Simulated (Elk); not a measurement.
Elk run on CdTe (R3m, 2 atoms in the cell): self-consistent single point.

Method of the run: Elk with PBE, all-electron FP-LAPW, Elk's shipped species files, APW+lo basis with extra local orbitals.

```
CELL_PARAMETERS angstrom
      0.00000     3.24972     3.24972
      3.24972     0.00000     3.24972
      3.24972     3.24972     0.00000
ATOMIC_POSITIONS crystal
  Cd 0.00444 0.00444 0.00444
  Te 0.25000 0.25000 0.25000
```

Reference input (self-consistent single point, DFT, PBE, all-electron FP-LAPW, Elk's shipped species files, APW+lo basis with extra local orbitals): xctype = 20; rgkmax = 7.5; stype = 3; swidth = 0.00183747 Ha; ngridk = 3 3 3; gmaxvr = 16 1/bohr; nxlo = 2; lorbcnd = true; rmtscf = 0.94; lmaxi = 2. This run's input differs from it in these lines:

```diff
@@ -7,3 +7,3 @@
 rgkmax
-  7.5
+  9.19
```

Log, with long lists cut:

```
│ Self-consistent loop started │
│ Loop number : 1 │
 total energy                :     -12399.8436511
│ Loop number : 2 │
 total energy                :     -12399.8521712
RMS change in Kohn-Sham potential (target) :   0.1217372108     (  0.1000000000E-05)
Absolute change in total energy (target)   :   0.8520133753E-02 (  0.1000000000E-03)
│ Loop number : 3 │
 total energy                :     -12399.7019081
RMS change in Kohn-Sham potential (target) :   0.1187241468     (  0.1000000000E-05)
Absolute change in total energy (target)   :   0.1481331346     (  0.1000000000E-03)
│ Loop number : 4 │
   [... lines left out ...]
Absolute change in total energy (target)   :   0.4299585780E-03 (  0.1000000000E-03)
│ Loop number : 14 │
 total energy                :     -12393.1432707
RMS change in Kohn-Sham potential (target) :   0.1270391340E-06 (  0.1000000000E-05)
Absolute change in total energy (target)   :   0.1128251679E-03 (  0.1000000000E-03)
│ Loop number : 15 │
 total energy                :     -12393.1432713
RMS change in Kohn-Sham potential (target) :   0.6507706898E-07 (  0.1000000000E-05)
Absolute change in total energy (target)   :   0.2756271169E-04 (  0.1000000000E-03)
Convergence targets achieved

│ Loop number : 16 │

Energies :
 Fermi                       :     0.149339628357
 total energy                :     -12393.1432715

Density of states at Fermi energy :   0.1625861676
 (states/Hartree/unit cell)

Estimated indirect band gap :   0.2426835208E-01
 from k-point      1 to k-point      1
Estimated direct band gap   :   0.2426835208E-01
 at k-point      1

Charges :
 core                        :    66.00000000
 valence                     :    34.00000000
 interstitial                :    4.130521701
 muffin-tins (core leakage)
  species :    1 (Cd)
   atom    1                 :    46.30898120     (  0.5680786854E-03)
  species :    2 (Te)
   atom    1                 :    49.56049710     (  0.9639714109E-03)
 total in muffin-tins        :    95.86947830
 total calculated charge     :    99.99751115
 total charge                :    100.0000000
 error                       :   0.2488852453E-02

│ Self-consistent loop stopped │
```

The run converged in 16 iterations. The count includes the last loop, which Elk runs after its targets are met. Against the reference run the free energy goes down by 180 meV/atom and the gap on the mesh goes from 0.645 to 0.660 eV.

The starting cell has typed, rounded lattice constants, without a prior relaxation at this level. Its lattice was rescaled by up to half a per cent. One atom was moved a little off its site on purpose. Spin-orbit coupling is off. Values depend on the basis (sphere radii, cutoffs, local orbitals), which need not be converged.
